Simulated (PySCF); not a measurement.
Gas-phase reaction: 4 C₄H₁₀ (n-butane) + 4 C = 5 C₄H₈ (isobutene)

Energies from PySCF (xtb for GFN2), thermal terms from the rigid-rotor harmonic-oscillator model, ideal gas at 1 bar. The comparison is the NASA 1993 polynomial table, which mixes measured and estimated data. † marks an energy on the PBE0/def2-TZVP geometry and frequencies; other levels use their own. MP2 freezes the core. 6-31G* has spherical d functions here. Open shells (unrestricted): C (multiplicity 3); the rest are closed-shell singlets. GFN2 has no spin-polarisation term. Spin-orbit splitting is ignored; it lowers the true energy and changes the entropy of C. B3LYP is the form with VWN-RPA correlation. MP2 isn't extrapolated to the basis-set limit.

| level | ΔH°(298 K), kJ |
|---|---|
| table | -2449.1 |
| B3LYP/6-31G* | -2401.7 |
| B3LYP/def2-TZVP† | (withheld) |
| BLYP/def2-TZVP† | (withheld) |
| GFN2-xTB | (withheld) |
| HF/6-31G* | -1648.8 |
| HF/def2-TZVP† | -1707.2 |
| MP2/def2-SVP† | -2407.8 |
| MP2/def2-TZVPP† | -2461.8 |
| PBE/def2-SVP | -2620.9 |
| PBE/def2-TZVP† | -2593.7 |
| r2SCAN/def2-TZVP† | (withheld) |

Question: Fill in the missing entries.

Answer: 
- B3LYP/def2-TZVP†, ΔH°(298 K), kJ: -2440.7
- BLYP/def2-TZVP†, ΔH°(298 K), kJ: -2482.4
- GFN2-xTB, ΔH°(298 K), kJ: -3231.2
- r2SCAN/def2-TZVP†, ΔH°(298 K), kJ: -2464.0
